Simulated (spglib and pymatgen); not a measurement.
**GdMg₂ in Fd-3m**

Space group Fd-3m, origin choice 1 (No. 227); a = b = c = 8.6069 Å, α = β = γ = 90.00°

```
atom  site  symmetry       x       y       z
----  ----  --------  ------  ------  ------
Gd      8a      -43m  0.0000  0.0000  0.0000
Mg     16d      .-3m  0.6250  0.6250  0.6250
```

Task: Decompose the zone-centre vibrations into irreducible representations and say which are IR or Raman active.

Result: Point group m-3m, 6 atoms in the primitive cell, 18 modes. Γ = T2g + A2u + Eu + 3T1u + T2u. Acoustic: T1u. IR active: 2T1u. Raman active: T2g. Silent: A2u + Eu + T2u. (Labels as in phonopy's character tables, standard setting.)

Coordinates from mp-21049 of the Materials Project (computed, not measured). Analysis: spglib and pymatgen, 0.01 Å.
